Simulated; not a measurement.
# SrScSiH (built on the sites of a database entry of SrAlSiH): phonons and vibrational spectra, part 2 of 2

The cell of SrScSiH (built on the sites of a database entry of SrAlSiH) is at rest. What are its phonons? After the zone centre comes a 2×2×2 q mesh on a 12×12×12 k mesh.

DFT LDA, scalar-relativistic, plane waves, PAW.

So far. Step 2 (Zone-centre response): Before it was imposed, the acoustic sum rule was missed by 3.1e-5 eV/Å². Small misses are needed for a sound result but don't prove that mesh and cutoff are converged. The lowest optical mode is real, 142 cm⁻¹.

The structure was built from a prototype and need not be the compound's stable phase.

## (3) Phonons on a q mesh

Stability and thermal properties need the whole zone. Linear response on a 2×2×2 q mesh gives force constants as far as a supercell of that size would.

input.yaml

```yaml
crystal:
  lattice:
    - [4.5258134899, -2.8822e-06, 0.0]
    - [-2.2629042488, 3.9194708961, 0.0]
    - [0.0, 0.0, 4.3612591604]
  atoms:
    - { symbol: Sr, position: [0.0, 0.0, 0.0307499621] }
    - { symbol: Sc, position: [0.6666666667, 0.3333333333, 0.5307506467] }
    - { symbol: Si, position: [0.3333333333, 0.6666666667, 0.5307505735] }
    - { symbol: H, position: [0.6666666667, 0.3333333333, 0.0307488178] }
kpoints:
  mp_grid: { grid: [12, 12, 12] }
hamiltonian:
  xc: lda
scf:
  occupations: { method: methfessel_paxton, width: 0.2 }
output:
  eigenvalues: true
phonons:
  method: dfpt
  qmesh: [2, 2, 2]
  temperatures: { t_max: 1000, t_step: 50 }
  qpath:
    path:
      - [[0.0, 0.0, 0.0], [0.5, 0.0, 0.0], [0.33333333, 0.33333333, 0.0], [0.0, 0.0, 0.0], [0.0, 0.0, 0.5], [0.5, 0.0, 0.5], [0.33333333, 0.33333333, 0.5], [0.0, 0.0, 0.5]]
      - [[0.5, 0.0, 0.5], [0.5, 0.0, 0.0]]
      - [[0.33333333, 0.33333333, 0.5], [0.33333333, 0.33333333, 0.0]]
    npoints: 10
```

On the command line:

```bash
> dft run input.yaml --threads 8 --pin off --max-ram 14336MiB --backend cpu --events-out ev --progress --plain --runs-dir out
```

Numbers of over 12 decimals in the logs are rounded to 6 here.

The program printed:

```text
[...]
Warning: phonons: the dynamical matrix that this run interpolates holds no multipole term above the dipole-dipole one, and a site of this crystal is no centre of inversion, so its interpolated transverse optical and acoustic branches and sound speeds can stay off near Gamma, and the density of states and the thermodynamics with them. What a run solves at a wave vector of phonons.qpoints, Gamma apart, where the deck admits one, is free of this, and under fd what a larger phonons.supercell samples
[...]
Crystal: 4 atoms, lattice volume = 77.363 Å³
Basis set: ecut = 420 eV, 1521 PW (Γ), exchange–correlation on 64×64×60 points (8 copies of the dense FFT grid, shifted against one another)
Bands: 17, of which v1, the nominal top of the filled ones, is band 13 counted from 1 (12 counted from 0)
Symmetry: 12 space group operations
k-points: 193 of 1728 (irreducible under 6 space group operations, time reversal used)
[...]
SCF iter   1: F=—  HF=-6159.697455 eV  |F-HF|=—  |Δ(HF+E_count)|=         —  Δρ=7.26e-3  dr2=3.41e-2  ethr=1.77e-3  ⟨swp⟩=6.5  Hψ=20547  notcnv=0
[...]
SCF iter  11: F=-6159.686809 eV  HF=-6159.686809 eV  |F-HF|=0.00e0  |Δ(HF+E_count)|=  2.73e-12  S|Δr|=    0.00e0  Δρ=1.92e-8  dr2=4.34e-13  ethr=1.00e-12  ⟨swp⟩=6.0  Hψ=14736  notcnv=0
SCF 1 converged in 11 iterations: F = -6159.686809 eV  dr2 = 4.34e-13
[...]
Symmetry: 6 space group operations
k-points: 193 of 1728 (time reversal used)
[...]
iter 1 solved again at ethr=1.83e-7 eV; its pass at ethr=3.10e-3 eV (dr2=4.77e-5 eV) is discarded
SCF iter   1: F=—  HF=-6159.686811 eV  |F-HF|=—  |Δ(HF+E_count)|=         —  Δρ=6.08e-7  dr2=2.52e-10  ethr=1.83e-7  ⟨swp⟩=3.9  Hψ=31319  notcnv=0
eigensolver tolerance schedule: the retry pair's looser diagonalisation over-reported the residual by 189143.11 of it (diagonalisation noise at an unbounded share of the residual, at the tolerance the schedule requests for it); recorded, not acted on — ethr = c·dr2/N_el stays at c = 1.0e-1
[...]
SCF iter   2: F=—  HF=-6159.686809 eV  |F-HF|=—  |Δ(HF+E_count)|=   1.79e-6  S|Δr|=    0.00e0  Δρ=3.24e-7  dr2=9.71e-11  ethr=1.00e-12  ⟨swp⟩=5.0  Hψ=11069  notcnv=0
[...]
SCF iter   5: F=-6159.686809 eV  HF=-6159.686809 eV  |F-HF|=9.09e-13  |Δ(HF+E_count)|=  1.82e-12  S|Δr|=    0.00e0  Δρ=6.29e-8  dr2=2.28e-12  ethr=1.00e-12  ⟨swp⟩=2.0  Hψ=5885  notcnv=0
SCF 2 converged in 5 iterations: F = -6159.686809 eV  dr2 = 2.28e-12
phonons: the bands overlap, so this run is a metal and interpolates without the dipole-dipole term. If the crystal is really an insulator or semiconductor, its LO-TO splitting is missing
NSCF: frozen V_eff on 133 k-points
WARN: eigensolver did not converge in 16 slots of this pass, the one above among them; of largest residual over every band (k=11): 1 band(s) unlocked (lowest unlocked band 16, counted from 0; max residual 6.25e-5 eV among the unlocked bands, 6.25e-5 eV over every band); of lowest unlocked band (k=7): band 16
[...]
DFPT response loops at q = (0, 0, 0) (fractional): preconditioner auto → Kerker (q_TF=auto, 2.275 Å⁻¹) (partly filled bands, converged f_vac=0.000); β = 1.00, the filter's whole step (`scf.mixing.beta` (0.50) is not read by the response loops under this deck's `scf.mixing.preconditioner`; to damp them name `kerker` or `kerker_dos`, under which they read `scf.mixing.beta`, and type it under 1.00, their step now; both keys bind the ground state too); Broyden in place of MSR1
[...]
SCF converged after 11 iterations
[...]
Free energy (F): -6159.686809 eV
[...]
Internal energy: -6159.690192 eV  (E = F + TS)
E sigma→0 (E₀):  -6159.687655 eV
Entropy (-TS):   0.003383 eV (0.846 meV/atom)
Fermi energy:    8.373726 eV
[...]
--- Band table (eV; the first three rows and the last of 193) ---
  k-point 0: bands = [... 9 lower, 3.7244, 6.6653, 6.6653, 8.6825, 9.5224, 9.5224, 9.8098, 10.4018]
  k-point 1: bands = [... 9 lower, 3.7225, 6.6602, 6.6602, 8.5578, 9.4422, 9.4422, 9.9126, 10.4267]
  k-point 2: bands = [... 9 lower, 3.7005, 6.6477, 6.6477, 8.3049, 9.2249, 9.2249, 10.1916, 10.5340]
  k-point 192: bands = [... 9 lower, 4.4832, 5.7483, 6.3878, 7.1686, 8.0966, 9.0645, 9.7645, 9.9591]
--- Phonons (Γ-DFPT): 8 representative perturbations + reference (Σ response iterations 24) ---
  ASR residual: 3.173e-5 → 0.000e0 eV/Å²; symmetrization residual: 6.988e-7 eV/Å²
[...]
ASR residual per site (eV/Å²): 3.17e-5 2.92e-5 3.64e-6 5.01e-6
[...]
--- Phonons (arbitrary-q DFPT): 4 irreducible q on the 2×2×2 mesh ---
  q = [0.0000, 0.0000, 0.0000] (star 1, of the zone-centre solve; hermiticity 1.70e-7, symmetrization 1.07e-8, taken by the last average 8.64e-16): -0.00 0.00 0.00 142.19 157.56 157.56 179.85 326.56 326.56 634.78 634.78 890.37
  q = [0.0000, 0.0000, -0.5000] (star 1, 8 solved perturbations in 4244 linear systems a pass and spin channel, the states on 868 of 1728 k-point pairs; hermiticity 1.14e-7, symmetrization 2.58e-8, taken by the last average 6.12e-8): 105.98 105.98 125.38 125.38 142.63 152.58 188.75 322.13 322.13 674.69 674.69 1055.56
[...]
sum rule: each row above includes the acoustic sum rule's correction from the zone centre's row sums; it moved no ω² by more than (1.16 cm⁻¹)²
  mesh force constants: q→R imaginary residual 1.18e-17; ASR residual 3.173e-5 → 0.000e0 eV/Å²; symmetrization residual 8.882e-15 eV/Å²
  interpolated dispersion: 93 rows × 12 modes
  density of states and harmonic sums: on the 16×16×14 q-mesh, interpolated from the force constants of a 2×2×2 supercell (no non-analytic term)
  largest difference from the sums on the solved wave vectors: F 8.09e-2 eV, S 1.13e-4 and C_V 3.22e-5 eV/K
  zero-point energy: 0.245576 eV/cell   skipped modes (ω ≤ 0): 3   left out of the sums: 6.98e-5 of the cell's modes: C_V's classical limit lies that fraction below 3 k_B per atom; for a crystal, a wire or a layer, F and S can be off by more, and a phonons.interpolated_qmesh denser along its periods is the remedy for the sampling
```

The job ended after 8.2 min (8 threads of Arm Neoverse V1, shared host; peak memory 2.9 GiB; 63 min of CPU time).

This step gave:

```yaml
sum_rule_residual_before_enforcement: 3.17e-5 eV/Å²
lowest_frequency_on_the_path: 0 cm⁻¹
highest_frequency_on_the_path_or_at_a_solved_wavevector: 1056 cm⁻¹
mean_frequency: 330.1 cm⁻¹
debye_temperature_second_moment: 800 K
logarithmic_mean_frequency: 238.3 cm⁻¹
lowest_mode_on_the_q_mesh_acoustic_modes_at_gamma_apart: 83.98 cm⁻¹
zero_point_energy_per_atom: 61.39 meV
heat_capacity_at_300_k: 19.64 J/(mol atoms K)
vibrational_entropy_at_300_k: 25.00 J/(mol atoms K)
edges_of_the_widest_gap_between_branches_on_path_and_mesh: 351.7, 634.8 cm⁻¹
```

Frequencies (cm⁻¹) solved at each irreducible wavevector; negative means imaginary. Frequencies by wavevector, by row:

| q in reciprocal lattice units | star | mode 1 | mode 2 | mode 3 | mode 4 | mode 10 | mode 11 | mode 12 |
| --- | --- | --- | --- | --- | --- | --- | --- | --- |
| 0 0 0 | 1 | 0 | 0 | 0 | 142.2 | 634.8 | 634.8 | 890.4 |
| 0 0 -0.5 | 1 | 106 | 106 | 125.4 | 125.4 | 674.7 | 674.7 | 1056 |
| 0 -0.5 0 | 3 | 84 | 112.5 | 118.1 | 136.1 | 670.8 | 705.9 | 886.3 |
| 0 -0.5 -0.5 | 3 | 84.7 | 109.1 | 114.8 | 144.2 | 686.2 | 701.9 | 1025 |

Interpolated from a 2×2×2 q mesh, rough between the solved points. Phonon branches along the path, in cm⁻¹:

```
    point  branch 1  branch 2  branch 3  branch 4  branch 9  branch 10  branch 11  branch 12
        Γ         0         0         0       142       327        635        635        890
  halfway        57        68       101       148       331        653        671        888
        M        84       112       118       136       333        671        706        886
  halfway        94       115       118       141       346        679        703        886
        K       102       118       119       148       352        694        695        886
  halfway        69        78       105       149       336        660        677        888
        Γ         0         0         0       142       327        635        635        890
  halfway        64        64        92       148       324        655        655        976
        A       106       106       125       125       322        675        675       1056
  halfway        93       108       121       135       324        680        688       1040
        L        85       109       115       144       324        686        702       1025
  halfway        82       102       111       145       341        690        701       1023
        H        80        95       112       144       348        696        697       1021
  halfway        90       109       111       151       329        683        691       1036
        A       106       106       125       125       322        675        675       1056
jump to L        85       109       115       144       324        686        702       1025
  halfway        92        98       117       142       328        679        704        958
        M        84       112       118       136       333        671        706        886
jump to H        80        95       112       144       348        696        697       1021
  halfway        94       102       108       146       350        696        696        956
        K       102       118       119       148       352        694        695        886
```

The phonon density of states has structure finer than the step of the table below, so its rows give means over 50 cm⁻¹, whole bins alone (the curve runs from 5 to 1055 cm⁻¹). Peaks (cm⁻¹: height): 85.0: 0.0648, 115.0: 0.0721, 145.0: 0.122, 325.0: 0.0860, 685.0: 0.0499.

Tetrahedra on a 16×16×14 mesh, mean over bins of 10 cm-1. Interpolated from a 2×2×2 q mesh, rough between the solved points. Phonon density of states against wavenumber; means over each step:

```
wavenumber (cm⁻¹)  phonon density of states (1/cm⁻¹/cell)
               50                                 0.00707
              100                                  0.0518
              150                                  0.0491
              200                                  0.0222
              250                                 0.00958
              300                                  0.0179
              350                                  0.0221
              400                                       0
              450                                       0
              500                                       0
              550                                       0
              600                                       0
              650                                  0.0120
              700                                  0.0280
              750                                       0
              800                                       0
              850                                       0
              900                                 0.00656
              950                                 0.00462
             1000                                 0.00643
```

The partial phonon density of states has structure finer than the step of the table below, so its rows give means over 50 cm⁻¹, whole bins alone (the curve runs from -10 to 1095 cm⁻¹). Peaks (cm⁻¹: height): H 684.9: 0.0455, 893.4: 0.00996, 1018.5: 0.00841; Sc 87.3: 0.00944, 191.5: 0.0234, 233.2: 0.0154, 323.6: 0.0190; Si 149.8: 0.0497, 323.6: 0.0397; Sr 108.1: 0.0512.

Phonopy on the run's constants, 15x15x13 mesh, Gaussian sigma 7.9 cm-1. Interpolated from a 2×2×2 q mesh, rough between the solved points. Partial phonon density of states against wavenumber; means over each step; values in 1/cm⁻¹/cell:

| wavenumber (cm⁻¹) | H | Sc | Si | Sr |
| --- | --- | --- | --- | --- |
| 50 | 3.3e-5 | 0.00200 | 0.00108 | 0.00538 |
| 100 | 6.7e-5 | 0.00634 | 0.00296 | 0.0391 |
| 150 | 8.6e-5 | 0.0156 | 0.0241 | 0.0111 |
| 200 | 4.6e-5 | 0.0164 | 0.00255 | 0.00359 |
| 250 | 2.6e-5 | 0.00742 | 0.00137 | 4.9e-4 |
| 300 | 1.3e-5 | 0.00485 | 0.0133 | 4.9e-5 |
| 350 | 9.6e-6 | 0.00715 | 0.0145 | 8.0e-5 |
| 400 | 0 | 8.4e-7 | 1.7e-6 | 0 |
| 450 | 0 | 0 | 0 | 0 |
| 500 | 0 | 0 | 0 | 0 |
| 550 | 0 | 0 | 0 | 0 |
| 600 | 3.9e-5 | 0 | 0 | 0 |
| 650 | 0.0127 | 1.2e-5 | 3.0e-5 | 1.6e-5 |
| 700 | 0.0270 | 5.7e-5 | 4.4e-5 | 1.3e-5 |
| 750 | 3.3e-5 | 1.6e-7 | 0 | 0 |
| 800 | 0 | 0 | 0 | 0 |
| 850 | 1.7e-4 | 1.7e-6 | 0 | 0 |
| 900 | 0.00649 | 5.3e-5 | 0 | 0 |
| 950 | 0.00435 | 2.2e-5 | 3.3e-6 | 0 |
| 1000 | 0.00626 | 8.0e-6 | 9.8e-6 | 0 |
| 1050 | 0.00263 | 0 | 2.2e-6 | 0 |

Harmonic thermodynamic functions per atom, from the density of states. Interpolated from a 2×2×2 q mesh, rough between the solved points. Thermodynamic functions, by row:

```
T (K)  F_vib (meV/atom)  S (J/mol-atom/K)  C_V (J/mol-atom/K)
    0             61.39                 0                   0
   50             61.09             2.174                5.05
  100             58.53             7.807               11.26
  200             45.11              17.6               16.81
  300             22.87                25               19.64
  400              -6.2              30.9               21.33
  500            -40.83             35.78               22.38
  600            -80.11             39.92               23.05
  700            -123.4             43.51                23.5
  800            -170.2             46.67                23.8
  900              -220             49.49               24.03
 1000            -272.6             52.03               24.19
```

Harmonic mean-square displacement, third of the trace. Interpolated from a 2×2×2 q mesh, rough between the solved points. Mean square displacements, by row:

```csv
T (K),Sr1 U_eq (Å²),Sc2 U_eq (Å²),Si3 U_eq (Å²),H4 U_eq (Å²)
0,0.00187,0.00223,0.00317,0.02272
100,0.00331,0.00324,0.00429,0.02332
300,0.00876,0.00764,0.00966,0.02679
600,0.01728,0.01484,0.01862,0.0378
```

Symmetry leaves 4 wavevectors to solve. The lowest mode among them, the acoustic zeros apart, lies at q = (0, -0.5, 0) and is real, 84.0 cm⁻¹.

## (4) Another isotope, element H, natural mass 1.008 amu

An isotope changes the mass and not the force constants, so no new electronic calculation is needed; the shifts show which modes move this element.

The same force constants with the mass of H changed from 1.008 to 2.014 u (phonopy, no LO-TO term). Both lists are sorted by frequency; levels can cross, so a row need not hold one and the same mode. Modes under 3 cm⁻¹ are left out. Isotope shifts, by row, the first 40 of 45 rows:

```csv
q,rank,natural mass (cm⁻¹),changed mass (cm⁻¹)
0 0 0,4,142.2,142.1
0 0 0,5,157.6,157.5
0 0 0,6,157.6,157.5
0 0 0,7,179.8,179.5
0 0 0,8,326.6,326
0 0 0,9,326.6,326
0 0 0,10,634.8,451.3
0 0 0,11,634.8,451.3
0 0 0,12,890.4,633.4
0 0 -0.5,1,106,105.9
0 0 -0.5,2,106,105.9
0 0 -0.5,3,125.4,125.4
0 0 -0.5,4,125.4,125.4
0 0 -0.5,5,142.6,142.6
0 0 -0.5,6,152.6,152.6
0 0 -0.5,7,188.8,188.8
0 0 -0.5,8,322.1,322.1
0 0 -0.5,9,322.1,322.1
0 0 -0.5,10,674.7,477.8
0 0 -0.5,11,674.7,477.8
0 0 -0.5,12,1056,747.1
0 -0.5 0,1,83.98,83.84
0 -0.5 0,2,112.5,112.4
0 -0.5 0,3,118.1,118.1
0 -0.5 0,4,136.1,135.8
0 -0.5 0,5,140.9,140.8
0 -0.5 0,6,165,164.7
0 -0.5 0,7,231.3,230.1
0 -0.5 0,8,329.5,329.4
0 -0.5 0,9,333.2,333.1
0 -0.5 0,10,670.8,475.9
0 -0.5 0,11,705.9,501.9
0 -0.5 0,12,886.3,630.2
0 -0.5 -0.5,1,84.67,84.67
0 -0.5 -0.5,2,109.1,109.1
0 -0.5 -0.5,3,114.8,114.8
0 -0.5 -0.5,4,144.2,144.2
0 -0.5 -0.5,5,145,144.7
0 -0.5 -0.5,6,200.1,200.1
0 -0.5 -0.5,7,247.9,247.9
```

A mode of this element alone would shift by -29.26 %. The highest zone-centre frequency without the field goes from 890.4 to 633.4 cm⁻¹ (-28.9 %). The product of the frequency ratios over all optical modes at Γ is 0.357; the product rule, (m/m′)^(3k/2) (M′/M)^(3/2) with k = 1 such atoms and M the mass of the cell, gives 0.357.

## (5) Isotope substitution, element Si, natural mass 28.085 amu

The same for Si, from 28.09 to 29.97 u.

A mode of this element alone would shift by -3.20 %. The highest zone-centre frequency without the field goes from 890.4 to 890.4 cm⁻¹ (-0.0 %). The product of the frequency ratios over all optical modes at Γ is 0.923; the product rule, (m/m′)^(3k/2) (M′/M)^(3/2) with k = 1 such atoms and M the mass of the cell, gives 0.923.

## (6) Another isotope, element Sr, natural mass 87.62 amu

The same for Sr, from 87.62 to 85.91 u.

A mode of this element alone would shift by +0.99 %. The highest zone-centre frequency without the field goes from 890.4 to 890.4 cm⁻¹ (+0.0 %). The product of the frequency ratios over all optical modes at Γ is 1.014; the product rule, (m/m′)^(3k/2) (M′/M)^(3/2) with k = 1 such atoms and M the mass of the cell, gives 1.014.

## (7) Summary of results

* space group (within 0.01 Å): P-6m2
* volume per atom: 19.3 Å³
* electronic character: no gap on this mesh
* highest optical mode at the zone centre (no LO-TO term): 890 cm⁻¹
* lowest optical zone-centre mode: 142 cm⁻¹
* lowest mode on the q mesh (acoustic modes at Γ apart): 84.0 cm⁻¹
* highest frequency on the path or at a solved wavevector: 1056 cm⁻¹
* zero-point energy per atom: 61.4 meV
* heat capacity at 300 K: 19.6 J/(mol atoms K)
* vibrational entropy at 300 K: 25.0 J/(mol atoms K)
* Debye temperature (second moment): 800 K
* imaginary modes on the 2×2×2 q mesh: none

In words: The structure is a minimum as far as tested: no mode is imaginary at the 4 irreducible wavevectors of the 2×2×2 mesh, and the softest away from the acoustic zeros lies at 84 cm⁻¹. The optical modes at Γ span 142 to 890 cm⁻¹. The highest mode in this list at Γ, 890.4 cm⁻¹, is mostly motion of H (99 % of the kinetic energy). On the path and the mesh, the widest gap between branches runs from 352 to 635 cm⁻¹. The q mesh stands for a supercell only 8.7 Å across, so branches between the solved wavevectors are rough. The relaxed cell left the space group of the starting entry, even within 0.1 Å, so it may not be the phase that the entry, or a measurement on it, describes. With no gap, or one that is small against the smearing, the frequencies hang on the k mesh and the smearing, most of all near Kohn anomalies. A phonon run warned that its eigensolver left some bands unconverged in a pass. The starting cell was built on a prototype and not taken from a measurement, so the phase need not exist. These are harmonic frequencies at zero temperature: anharmonic shifts, linewidths and thermal expansion are left out.

[Logs are printed without paths, hosts, clocks, repeated set-up lines and the standing remarks that a program may print on its own settings, such as how far it seeks lower states.]

[Hosts, paths, dates, database ids (printed as entryN), source tags and the programs' standing remarks are cut or masked in the printed files.]
